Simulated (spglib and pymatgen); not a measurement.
# LiBiO₃: one structure

An unreduced description of a crystal follows.

```
LiBiO3
1.0
    4.94691     0.00000   -10.77667
   -4.94691     8.88109     0.00000
    4.94691     0.00000     0.00000
Bi Li O
8 8 24
Direct
  0.68360   0.66779   0.21435
  0.91072   0.49583   0.31527
  0.18360   0.99583   0.04239
  0.91072   0.16779   0.49427
  0.68360   0.99583   0.04943
  0.41072   0.49583   0.32231
  0.41072   0.16779   0.48723
  0.18360   0.66779   0.22139
  0.45051   0.79443   0.07723
  0.14381   0.36919   0.45869
  0.14381   0.29443   0.88467
  0.64381   0.36919   0.45943
  0.64381   0.29443   0.88393
  0.95051   0.79443   0.07797
  0.45051   0.86919   0.65273
  0.95051   0.86919   0.65199
  0.84755   0.66589   0.27623
  0.58947   0.48674   0.32402
  0.00485   0.67688   0.59878
  0.58947   0.17688   0.12802
  0.34755   0.66589   0.82781
  0.59745   0.83181   0.71804
  0.34755   0.99773   0.10807
  0.00485   0.98674   0.02250
  0.24677   0.16589   0.87701
  0.76935   0.83181   0.04614
  0.84755   0.99773   0.65965
  0.08947   0.17688   0.51416
  0.50485   0.98674   0.40864
  0.82497   0.33181   0.99052
  0.74677   0.49773   0.70885
  0.74677   0.16589   0.42859
  0.99687   0.33181   0.31862
  0.49687   0.33181   0.81862
  0.24677   0.49773   0.26043
  0.09745   0.83181   0.21804
  0.26935   0.83181   0.54614
  0.08947   0.48674   0.93788
  0.32497   0.33181   0.49052
  0.50485   0.67688   0.21264
```

Question: Determine the space group and list the independent atoms.

Answer: Orthorhombic, point group mmm, Pearson symbol oP40; the primitive cell holds 40 atoms. Sites, in one of the equivalent choices of origin:

Space group Pccn (No. 56); a = 4.947 Å, b = 8.881 Å, c = 10.777 Å, α = β = γ = 90.00°

```tsv
atom	site	symmetry	x	y	z
Li	8e	1	0.5004	0.2126	0.0966
Bi	8e	1	0.0035	0.4140	0.3636
O	4c	..2	0.2500	0.2500	0.2778
O	4d	..2	0.2500	0.7500	0.0503
O	8e	1	0.1931	0.0951	0.0423
O	8e	1	0.7242	0.0841	0.1996
```

Structure: Materials Project mp-29077, relaxed with DFT. (spglib and pymatgen; tolerance 0.01 Å.)
